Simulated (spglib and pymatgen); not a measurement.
## BiPbClO2 in Cmcm

```cif
data_Bi4Cl4O8Pb4
_chemical_formula_sum 'Bi4 Pb4 Cl4 O8'
_space_group_name_H-M_alt 'Cmcm'
_space_group_IT_number 63
_space_group_name_Hall '-C 2c 2'
_cell_length_a 5.71565
_cell_length_b 12.68360
_cell_length_c 5.65433
_cell_angle_alpha 90.000
_cell_angle_beta 90.000
_cell_angle_gamma 90.000
loop_
_atom_site_label
_atom_site_type_symbol
_atom_site_symmetry_multiplicity
_atom_site_Wyckoff_symbol
_atom_site_fract_x
_atom_site_fract_y
_atom_site_fract_z
_atom_site_occupancy
Bi1 Bi 4 c 0.00000 0.08757 0.75000 1
Pb1 Pb 4 c 0.00000 0.60677 0.25000 1
Cl1 Cl 4 c 0.00000 0.25393 0.25000 1
O1 O 8 e 0.23773 0.00000 0.00000 1
```

Q: Decompose the zone-centre vibrations into irreducible representations and say which are IR or Raman active.

A: Point group mmm, 10 atoms in the primitive cell, 30 modes. Γ = 4Ag + 5B1g + 2B2g + 4B3g + Au + 5B1u + 5B2u + 4B3u. Acoustic: B1u + B2u + B3u. IR active: 4B1u + 4B2u + 3B3u. Raman active: 4Ag + 5B1g + 2B2g + 4B3g. Silent: Au. (Labels as in phonopy's character tables, standard setting.)

Structure: Materials Project mp-23084, relaxed with DFT. Worked out with spglib and pymatgen to 0.01 Å.
